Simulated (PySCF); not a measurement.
Gas-phase reaction: 2 H2SiO + 4 SiF(OH)3 = 3 Si(OH)4 + SiO2 + 2 SiH2F2

Method: PySCF energies plus ideal-gas RRHO corrections (1 bar). † marks an energy on the PBE0/def2-TZVP geometry and frequencies. All species are closed-shell singlets. B3LYP is the form with VWN-RPA correlation. H2SiO, SiF(OH)3: computed as isolated molecules; such fragments, hydroxides, amides, oligomers or adducts are transient or little studied in the gas.

PBE/def2-TZVP† gives ΔH°(298 K) = -12 kJ.

Q: What do B3LYP/def2-TZVP†, M06-2X/def2-TZVP†, HF/def2-TZVP† give?

A: B3LYP/def2-TZVP†: -3 kJ; M06-2X/def2-TZVP†: 0 kJ; HF/def2-TZVP†: 13 kJ. For scale, ΔH°(298 K) is -12 kJ at this level, -2 kJ at ωB97M-V/def2-TZVP†, and runs from -16 to 13 kJ over the 20 levels computed.
